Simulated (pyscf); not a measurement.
A first-order saddle from PySCF, ωB97X-D3(BJ)/def2-SVP:

```
Si
N 1 1.7023
H 2 1.0120 1 122.78
H 2 1.0139 3 115.21 1 -164.94
N 1 1.7370 2 101.29 3 -178.53
H 5 1.0145 1 119.58 2 164.38
H 5 1.0151 6 111.08 1 -152.20
H 1 1.4794 2 134.07 3 -61.83
H 1 1.7536 8 105.33 5 94.07
H 9 0.9245 1 81.25 8 79.72
S 10 1.7914 9 159.09 1 1.33
H 11 1.3466 10 95.27 9 -93.05
```

Surface: singlet, charge 0. Lowest wavenumbers (cm⁻¹): 932i, 195, 208, 260, 301.

Problem. What reaction is this the transition state of?

Solution. H₂N–SiH₂–NH₂ (SMILES N[SiH2]N) + H₂S (SMILES S) ⇌ H₂N–SiH(NH₂)–SH (SMILES N[SiH](N)S) + H₂ (SMILES [H][H]), a four-centre exchange read from left to right: H–Si, H–S broken and S–Si, H–H formed. At ωB97M-D3(BJ)/def2-TZVP it lies +37.5 kcal/mol from the left side and +50.1 kcal/mol from the right (each side as separated species at their lowest minima found). One saddle was located; it need not be the lowest between these sides.
